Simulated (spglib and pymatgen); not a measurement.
The cell below is in an arbitrary setting: basis, origin, orientation and order of atoms are not standard.

```cif
data_Hg4O8W2
_chemical_formula_sum 'Hg4 O8 W2'
_space_group_name_H-M_alt 'P 1'
_space_group_IT_number 1
_cell_length_a 9.77776
_cell_length_b 7.28537
_cell_length_c 9.77776
_cell_angle_alpha 85.619
_cell_angle_beta 107.071
_cell_angle_gamma 29.339
loop_
_space_group_symop_operation_xyz
  'x, y, z'
loop_
_atom_site_label
_atom_site_type_symbol
_atom_site_fract_x
_atom_site_fract_y
_atom_site_fract_z
_atom_site_occupancy
Hg1 Hg 0.88363 0.25283 0.44515 1
Hg2 Hg 0.60565 0.75283 0.66717 1
Hg3 Hg 0.86533 0.77471 0.38561 1
Hg4 Hg 0.14331 0.27471 0.16359 1
O1 O 0.91395 0.02387 0.25265 1
O2 O 0.72185 0.50367 0.96495 1
O3 O 0.60758 0.09967 0.99902 1
O4 O 0.54402 0.42787 0.73438 1
O5 O 0.83501 0.00367 0.57811 1
O6 O 0.20494 0.59967 0.09638 1
O7 O 0.14138 0.92787 0.83174 1
O8 O 0.02711 0.52387 0.86581 1
W1 W 0.02672 0.76377 0.81762 1
W2 W 0.72224 0.26377 0.01314 1
```

### Question
Determine the space group and list the independent atoms.

### Answer
Monoclinic, point group 2/m, Pearson symbol mS28; the primitive cell holds 14 atoms. Sites, in one of the equivalent choices of origin:

Space group C2/c (No. 15); a = 8.7879 Å, b = 11.6223 Å, c = 4.9482 Å, α = γ = 90.00°, β = 114.51°

```csv
atom,site,symmetry,x,y,z
Hg,8f,1,0.3592,0.1110,0.0206
W,4e,2,0.0000,0.0978,0.2500
O,8f,1,0.1439,0.1934,0.2022
O,8f,1,0.1323,0.0487,0.6495
```

The structure is the DFT-relaxed one (GGA, GGA+U or r2SCAN) of Materials Project entry mp-29894. Worked out with spglib and pymatgen to 0.01 Å.
